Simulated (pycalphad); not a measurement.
An equivalent pycalphad script:

```python
from pycalphad import Database, equilibrium, calculate, variables as v
import numpy as np
db = Database('COST507.tdb')
comps = ['SN', 'ZR', 'VA']
phases = ['BCC_A2', 'BCT_A5', 'HCP_A3', 'LIQUID', 'OMEGA', 'SN2ZR', 'SN3ZR5', 'SNZR4']
eq = equilibrium(db, comps, phases, {v.X('ZR'): 0.7845, v.T: np.arange(2000, 499, -40), v.P: 101325, v.N: 1}, output=['HM', 'SM'])
```

CALPHAD calculation (pycalphad, COST 507 light-alloy database (1999)), 1 atm. The data set is of 1999 and partly superseded. Phase fractions are per mole of atoms. Diffusion is slow at the low end, where real alloys seldom reach equilibrium.

Results at three of the temperatures:

```
T = 1120.00 K, P = 101325 Pa, N = 1 mol of atoms
G = -118401 J/mol, H = -27629 J/mol, S = 81.05 J/(mol K)  (SER reference)
chemical potentials (J/mol): Sn -297005, Zr -69339
phase             fraction      x(Sn)      x(Zr)
SNZR4               0.9114     0.2000     0.8000
SN3ZR5              0.0886     0.3750     0.6250
```

```
T = 1000.00 K, P = 101325 Pa, N = 1 mol of atoms
G = -108868 J/mol, H = -31082 J/mol, S = 77.79 J/(mol K)  (SER reference)
chemical potentials (J/mol): Sn -286403, Zr -60100
phase             fraction      x(Sn)      x(Zr)
SNZR4               0.9114     0.2000     0.8000
SN3ZR5              0.0886     0.3750     0.6250
```

```
T = 960.00 K, P = 101325 Pa, N = 1 mol of atoms
G = -105780 J/mol, H = -32220 J/mol, S = 76.62 J/(mol K)  (SER reference)
chemical potentials (J/mol): Sn -283024, Zr -57091
phase             fraction      x(Sn)      x(Zr)
SNZR4               0.9114     0.2000     0.8000
SN3ZR5              0.0886     0.3750     0.6250
```

Changes of the phase set, refined by bisection:

```csv
T (K),phases above,phases below
1868.6,liquid + SN3ZR5,bcc + SN3ZR5
1595.6,bcc + SN3ZR5,SN3ZR5 + SNZR4
```

Database names, with the compositions (at.%) that they take in these runs: SN3ZR5: Zr 62 Sn 37; SNZR4: Zr 80 Sn 20.
